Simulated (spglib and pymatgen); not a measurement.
Space group P-62m (No. 189); a = 8.397 Å, b = 8.397 Å, c = 4.167 Å, α = 90.00°, β = 90.00°, γ = 120.00°

| atom | site | symmetry | x | y | z |
|---|---|---|---|---|---|
| Tb | 3f | m2m | 0.2298 | 0.2298 | 0.0000 |
| Tb | 3g | m2m | 0.6068 | 0.6068 | 0.5000 |
| Fe | 1b | -62m | 0.0000 | 0.0000 | 0.5000 |
| Bi | 2c | -6.. | 0.3333 | 0.6667 | 0.0000 |

The cell is strained by +2 % along [001]; perpendicular directions and fractional coordinates are kept.

Question: What space group results, and how do the sites split?

Answer: Hexagonal, point group -6m2 (order 12, from 12), Pearson symbol hP9. Sites in one of the equivalent settings:

Space group P-62m (No. 189); a = 8.397 Å, b = 8.397 Å, c = 4.250 Å, α = 90.00°, β = 90.00°, γ = 120.00°

```csv
atom,site,symmetry,x,y,z
Tb,3f,m2m,0.2298,0.2298,0.0000
Tb,3g,m2m,0.6068,0.6068,0.5000
Fe,1b,-62m,0.0000,0.0000,0.5000
Bi,2c,-6..,0.3333,0.6667,0.0000
```

Coordinates from mp-22972 of the Materials Project (computed, not measured). Worked out with spglib and pymatgen to 0.01 Å.
